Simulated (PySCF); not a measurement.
Cartesian coordinates (Å):
```xyz
19

W     -0.2387    -0.2178     0.1963
F     -1.6781    -1.1127     1.0343
F     -1.3486     1.1828    -0.4132
C      0.6089    -0.8354     2.0724
H     -0.0638    -0.4478     2.8578
H      1.6460    -0.5591     2.2930
H      0.5127    -1.9381     2.0672
C      0.9265     1.5406     0.6313
H      1.0157     2.0916    -0.3228
H      1.9184     1.4145     1.0796
H      0.2838     2.1394     1.3028
C     -0.5413    -1.3564    -1.5732
H     -1.6233    -1.2171    -1.7536
H     -0.3491    -2.4255    -1.3900
H      0.0231    -1.0289    -2.4575
C      1.7709    -0.8059    -0.3965
H      1.8055    -1.8947    -0.5744
H      2.5859    -0.5355     0.2869
H      1.9624    -0.3174    -1.3699
```
Charge 0, multiplicity 1.

**Question.** Predict the HOMO–LUMO gap, dipole moment and HOMO from TPSSh-D3(BJ)/def2-TZVP // r2SCAN-D4/def2-SVP (PySCF).

**Answer.** 
```json
{
 "HOMO–LUMO gap": "4.14 eV",
 "dipole_moment": "1.74 D",
 "HOMO": "-7.32 eV"
}
```
